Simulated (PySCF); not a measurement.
Gas-phase reaction: 2 vinylsilane + 2 C₂H₂ (acetylene) = 2 H₃SiCCH + C₄H₈ (isobutene)

Method: PySCF energies plus ideal-gas RRHO corrections (1 bar). † marks an energy on the PBE0/def2-TZVP geometry and frequencies; other levels use their own. 6-31G* has spherical d functions here. All species are closed-shell singlets. B3LYP is the form with VWN-RPA correlation.

| level | ΔH°(298 K), kJ |
|---|---|
| B3LYP/def2-TZVP† | -182 |
| BLYP/def2-TZVP† | … |
| HF/6-31G* | -198 |
| HF/def2-TZVP† | -176 |
| r2SCAN/def2-TZVP† | … |
| ωB97M-V/def2-TZVP† | … |

Fill in the missing entries.


- BLYP/def2-TZVP†, ΔH°(298 K), kJ: -168
- r2SCAN/def2-TZVP†, ΔH°(298 K), kJ: -208
- ωB97M-V/def2-TZVP†, ΔH°(298 K), kJ: -194
